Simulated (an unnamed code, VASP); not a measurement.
# Hf2NO2 (Hf2NO2 MXene, 1 layer): VASP beside the unnamed code, part 2 of 2

One calculation is typed for both programs; each brings its own data sets. How far apart do they land? Of the first pair: The structure shown is the start of the unnamed-code relaxation below; VASP solves that cell, so the two are compared at the walk's first step.

VASP 6.6.1 and the unnamed code.

So far: The structure; the unnamed code: relaxation, PBE; VASP: single point, PBE, start cell, pair 1.

### 3. VASP: single point, PBE, start cell, pair 1 (continued)

Level of this step: PBE; plane waves and PAW (O, Hf_pv, N) (VASP).

Numbers of over 12 decimals in the logs are rounded to 6 here.

OUTCAR, selected parts (step 3):

```text
ion  position               nearest neighbor table
   1  0.333  0.667  0.381-   3 2.24   3 2.24   3 2.24
   2  0.667  0.333  0.619-   4 2.24   4 2.24   4 2.24
   3  0.667  0.333  0.440-   1 2.24   1 2.24   1 2.24   5 2.25   5 2.25   5 2.25   4 3.15   4 3.15
                             4 3.15
   4  0.333  0.667  0.560-   2 2.24   2 2.24   2 2.24   5 2.25   5 2.25   5 2.25   3 3.15   3 3.15
                             3 3.15
   5  0.000  0.000  0.500-   3 2.25   3 2.25   4 2.25   3 2.25   4 2.25   4 2.25

  LATTYP: Found a hexagonal cell.
 ALAT       =     3.2175000000
 C/A-ratio  =     6.5344531469

 Subroutine GETGRP returns: Found 12 space group operations
 (whereof 12 operations were pure point group operations)

The static configuration has the point symmetry D_3d.

 Found     19 irreducible k-points:

   k-points           NKPTS =     19   k-points in BZ     NKDIM =     19   number of bands    NBANDS=     24

   dimension x,y,z NGX =    24 NGY =   24 NGZ =  160
   dimension x,y,z NGXF=    48 NGYF=   48 NGZF=  320

   ENCUT  =  520.0 eV  38.22 Ry    6.18 a.u.   5.98  5.98 39.09*2*pi/ulx,y,z

   NELECT =      37.0000    total number of electrons

 k-points in reciprocal lattice and weights: Automatic mesh
   0.00000000  0.00000000  0.00000000       0.007
   0.08333333 -0.00000000  0.00000000       0.042
   0.16666667 -0.00000000  0.00000000       0.042
   0.25000000  0.00000000  0.00000000       0.042
   0.33333333 -0.00000000  0.00000000       0.042
   0.41666667 -0.00000000  0.00000000       0.042
   0.50000000  0.00000000  0.00000000       0.021
   0.08333333  0.08333333  0.00000000       0.042
   0.16666667  0.08333333  0.00000000       0.083
[...]
0.33333333  0.25000000  0.00000000       0.083
   0.33333333  0.33333333  0.00000000       0.014

 dipolmoment           0.000000      0.000000      0.000002 electrons x Angstroem

 average (electrostatic) potential at core
       1 -78.0221       2 -78.0221       3 -45.9456       4 -45.9455       5 -72.7484

 E-fermi :  -2.8098

 k-point     1 :       0.0000    0.0000    0.0000
  band No.  band energies     occupation
    ...
     14      -6.2139      2.00000
     15      -6.2139      2.00000
     16      -5.4041      2.00000
     17      -5.1699      2.00000
     18      -5.1699      2.00000
     19      -1.9865      0.00000
     20      -1.9865      0.00000
     21      -1.7934      0.00000
     22       0.0418      0.00000
     23       0.2282      0.00000
    ...

 k-point     2 :       0.0833   -0.0000    0.0000
  band No.  band energies     occupation
    ...
     14      -6.4932      2.00000
     15      -6.1902      2.00000
     16      -5.5485      2.00000
     17      -5.2985      2.00000
     18      -5.2120      2.00000
     19      -2.1910      0.00001
     20      -1.7775      0.00000
     21      -1.6458      0.00000
     22       0.2758      0.00000
     23       0.3674      0.00000
    ...

 k-point     3 :       0.1667   -0.0000    0.0000
  band No.  band energies     occupation
    ...
     14      -6.3300      2.00000
     15      -6.2681      2.00000
     16      -6.1482      2.00000
     17      -5.5351      2.00000
     18      -5.1620      2.00000
     19      -2.7072      0.22769
     20      -1.2792      0.00000
     21      -1.2608      0.00000
     22       0.3191      0.00000
     23       0.7293      0.00000
    ...

  Total       -3.4131729     -3.4131736     -5.8167243     -0.0000000      0.0000000      0.0000000
  in kB      -29.0117073    -29.0117127    -49.4417094     -0.0000000      0.0000000      0.0000000
  external PRESSURE =     -35.8217098 kB  Pullay stress =       0.0000000 kB

  energy-cutoff  :      520.00
  volume of cell :      188.49
      direct lattice vectors                 reciprocal lattice vectors
     3.217500000  0.000000000  0.000000000     0.310800311  0.179440626  0.000000000
    -1.608750000  2.786437000  0.000000000     0.000000000  0.358881252  0.000000000
     0.000000000  0.000000000 21.024603000     0.000000000  0.000000000  0.047563324

 POSITION                                       TOTAL-FORCE (eV/Angst)
 -----------------------------------------------------------------------------------
      0.00000      1.85762      8.00000        -0.000000     -0.000000      3.485909
      1.60875      0.92881     13.02460         0.000000      0.000000     -3.485909
      1.60875      0.92881      9.24276         0.000000     -0.000000     -4.632855
      0.00000      1.85762     11.78184         0.000000      0.000000      4.632855
      0.00000      0.00000     10.51230         0.000000      0.000000      0.000000
 -----------------------------------------------------------------------------------
    total drift:                               -0.000000      0.001389      0.000609

  FREE ENERGIE OF THE ION-ELECTRON SYSTEM (eV)
  ---------------------------------------------------
  free  energy   TOTEN  =       -50.1271867323 eV

  energy  without entropy=      -50.1158387385  energy(sigma->0) =      -50.12151274

 vacuum level on the upper side and lower side of the slab         4.004         4.004

 total charge
# of ion       s       p       d       tot
------------------------------------------
    1        1.573   3.359   0.000   4.932
    2        1.573   3.359   0.000   4.932
    3        0.296   6.555   1.562   8.413
    4        0.296   6.555   1.562   8.413
    5        1.241   2.523   0.000   3.764
--------------------------------------------------
tot          4.979  22.349   3.125  30.453

[... 3 further parts left out ...]
```

### 4. Comparison

Known differences besides the potentials themselves: the data sets hold 69 valence electrons in the unnamed code (on its default PAW (the set named soft_2) files) and 37 in VASP; the cutoff is 420 eV in the unnamed code and 520 eV in VASP. Total energies have different zeros and are not compared.

Forces (eV/Å; atoms numbered as in POSCAR):

```csv
atom,"unnamed code x, y, z","VASP x, y, z"
O1,"0.000, 0.000, 3.326","0.000, 0.000, 3.486"
O2,"0.000, 0.000, -3.326","0.000, 0.000, -3.486"
Hf3,"0.000, 0.000, -4.600","0.000, 0.000, -4.633"
Hf4,"0.000, 0.000, 4.600","0.000, 0.000, 4.633"
N5,"0.000, 0.000, 0.000","0.000, 0.000, 0.000"
```

The forces differ by 60 meV/Å r.m.s., which is 2.8 % of the r.m.s. force of 2.117 eV/Å (both taken over all components). Where the cell holds vacuum, a pressure given here is an average over it and none of the material.

### 5. The unnamed code: relaxation, PBE

This run makes the geometry at which the two programs are then compared.

The structure compared here is the end of the unnamed-code relaxation.

This is the run of step 2 again, met here at its other cell.

### 6. VASP: single point, PBE, cell relaxed in part, pair 2

The same cell, functional, mesh and smearing now go to VASP, with its own data sets.

Input file INCAR:

```
SYSTEM = Hf2NO2
PREC = Accurate
ENCUT = 600
EDIFF = 1E-06
NELM = 120
ISMEAR = -1
SIGMA = 0.05
LREAL = .FALSE.
ALGO = Normal
GGA = PE
NBANDS = 24
LASPH = .TRUE.
LORBIT = 11
LWAVE = .FALSE.
LCHARG = .FALSE.
ISIF = 2
LDIPOL = .TRUE.
IDIPOL = 3
DIPOL = 0.5 0.5 0.5
LVHAR = .TRUE.
GGA_COMPAT = .FALSE.
NELMDL = -8
KPAR = 2
```

Input file POSCAR:

```
Hf2NO2
1.0
    3.2296277020      0.0000000000      0.0000000000
   -1.6148138510      2.7969396347      0.0000000000
    0.0000000000      0.0000000000     21.0246026414
O Hf N
2 2 1
Direct
    0.3333333333      0.6666666667      0.3895575179
    0.6666666667      0.3333333333      0.6104424517
    0.6666666667      0.3333333333      0.4363580673
    0.3333333333      0.6666666667      0.5636419564
    0.0000000000      0.0000000000      0.5000000066
```

Input file KPOINTS:

```
Automatic mesh
0
Gamma
12 12 1
0 0 0
```

The projector-augmented-wave data sets are O, Hf_pv and N (PBE family, release 64).

Started as:

```sh
> mpirun -np 2 vasp_std
```

Output:

```text
[... set-up lines as in an earlier step ...]
 entering main loop
       N       E                     dE             d eps       ncg     rms          rms(c)
DAV:   1     0.277720060968E+03    0.27772E+03   -0.20183E+04  1072   0.142E+03
DAV:   2    -0.309898101497E+02   -0.30871E+03   -0.30405E+03  1248   0.334E+02
DAV:   3    -0.589246693522E+02   -0.27935E+02   -0.27564E+02  1120   0.935E+01
DAV:   4    -0.594769087827E+02   -0.55224E+00   -0.55109E+00  1216   0.148E+01
[...]
DAV:  25    -0.511630221372E+02   -0.73872E-05   -0.30937E-07   856   0.162E-03    0.825E-04
DAV:  26    -0.511630238067E+02   -0.16695E-05   -0.63338E-08   792   0.109E-03    0.414E-04
DAV:  27    -0.511630242834E+02   -0.47668E-06   -0.19399E-08   688   0.582E-04
   1 F= -.51163024E+02 E0= -.51153284E+02  d E =-.194801E-01
```

From OUTCAR (step 6):

```text
  Total       -1.0580783     -1.0580783     -0.8686385      0.0000000     -0.0000000      0.0000000
  in kB       -8.9261678     -8.9261678     -7.3280139      0.0000000     -0.0000000      0.0000000
  external PRESSURE =      -8.3934499 kB  Pullay stress =       0.0000000 kB

 POSITION                                       TOTAL-FORCE (eV/Angst)
 -----------------------------------------------------------------------------------
     -0.00000      1.86463      8.19029        -0.000000      0.000000      0.190800
      1.61481      0.93231     12.83431        -0.000000     -0.000000     -0.190800
      1.61481      0.93231      9.17425        -0.000000      0.000000     -0.051383
     -0.00000      1.86463     11.85035         0.000000      0.000000      0.051383
      0.00000      0.00000     10.51230        -0.000000      0.000000      0.000000
 -----------------------------------------------------------------------------------
    total drift:                               -0.000000      0.000000      0.000405

  FREE ENERGIE OF THE ION-ELECTRON SYSTEM (eV)
  ---------------------------------------------------
  free  energy   TOTEN  =       -51.1630242834 eV

  energy  without entropy=      -51.1435441467  energy(sigma->0) =      -51.15328422

[... 1 part as in an earlier step ...]

[... 2 further parts left out ...]
[key lines of the parts left out:]
E-fermi :  -0.9917
```

### 7. Comparison

What differs besides the data sets and the points named for the pairs above, as far as they apply: the data sets hold 69 valence electrons in the unnamed code (on its default PAW (the set named soft_2) files) and 37 in VASP; the cutoff is 420 eV in the unnamed code and 600 eV in VASP; the unnamed code's pressure holds a Pulay correction, VASP's none. Total energies have different zeros and are not compared.

The two programs side by side:

```csv
quantity,unnamed code,VASP,difference
pressure (GPa),0.01,-0.84,+0.85
"work function, lower of the two faces (eV)",4.50,4.55,-0.05
"work function, higher of the two faces (eV)",4.50,4.55,-0.05
```

Forces (eV/Å; atoms numbered as in POSCAR):

```csv
atom,"unnamed code x, y, z","VASP x, y, z"
O1,"0.000, 0.000, -0.001","0.000, 0.000, 0.191"
O2,"0.000, 0.000, 0.001","0.000, 0.000, -0.191"
Hf3,"0.000, 0.000, 0.002","0.000, 0.000, -0.051"
Hf4,"0.000, 0.000, -0.002","0.000, 0.000, 0.051"
N5,"0.000, 0.000, 0.000","0.000, 0.000, 0.000"
```

The forces differ by 73 meV/Å r.m.s., where the r.m.s. force is 0.001 eV/Å in the unnamed code and 0.072 eV/Å in VASP: the atoms lie near their places of rest in the unnamed code, so a percentage would say little (all taken over all components). Where the cell holds vacuum, a pressure given here is an average over it and none of the material.

### 8. Outcome

| Property | Result |
| --- | --- |
| r.m.s. force difference (single point, PBE, start cell, pair 1) | 2.8 % of the r.m.s. force |
| r.m.s. force difference (single point, PBE, cell relaxed in part, pair 2) | 73 meV/Å |
| difference in pressure (single point, PBE, cell relaxed in part, pair 2) | 0.85 GPa |

In words: The r.m.s. force difference is 73 meV/Å (single point, PBE, cell relaxed in part, pair 2), beyond the 12 meV/Å picked in this series as the mark of a large difference. The data sets hold unlike numbers of valence electrons (69 in the unnamed code and 37 in VASP), so part of the differences may come from the potentials. What causes the difference of the single point, PBE, cell relaxed in part, pair 2 pair stays open here. How closely two codes agree says nothing of how well the functional describes the real material.

[Lines on the potential files, build, host, timing and source positions are cut from VASP's logs without a mark.]

[Logs are printed without paths, hosts, clocks, repeated set-up lines and the standing remarks that a program may print on its own settings, such as how far it seeks lower states.]

[Hosts, paths, dates, database ids (printed as entryN), source tags and the programs' standing remarks are cut or masked in the printed files.]

[VASP runs that did not converge can be left out without a line of their own.]
